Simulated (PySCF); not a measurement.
Gas-phase reaction: ZrCl2(OH)2 + 2 HCl ⇌ ZrCl4.H2O + OH + H

Method: PySCF energies (xtb for GFN2) plus ideal-gas RRHO corrections (1 bar). † marks an energy on the PBE0/def2-TZVP geometry and frequencies; other levels use their own. MP2 and CCSD(T) freeze the core. Open shells (unrestricted): OH (multiplicity 2), H (multiplicity 2); the rest are closed-shell singlets. GFN2 has no spin-polarisation term. Spin-orbit splitting is ignored; it lowers the true energy and changes the entropy of OH. Zr: scalar-relativistic def2 core potential, no spin-orbit coupling. Adducts (ZrCl4.H2O) have no counterpoise correction, and HF, PBE, BLYP, B3LYP and PBE0 lack dispersion. ZrCl2(OH)2, ZrCl4.H2O: computed as isolated molecules; such fragments, hydroxides, amides, oligomers or adducts are transient or little studied in the gas. MP2 isn't extrapolated to the basis-set limit. CCSD(T) isn't extrapolated to the basis-set limit.

```tsv
level	ΔH°(298 K), kJ
CCSD(T)/def2-SVP†	?
GFN2-xTB	?
M06-2X/def2-TZVP†	383
MP2/def2-SVP†	383
MP2/def2-TZVPP†	399
PBE0/def2-QZVP†	?
```

**Question.** What belongs in the gaps?

**Answer.** 
- CCSD(T)/def2-SVP†, ΔH°(298 K), kJ: 376
- GFN2-xTB, ΔH°(298 K), kJ: 386
- PBE0/def2-QZVP†, ΔH°(298 K), kJ: 392
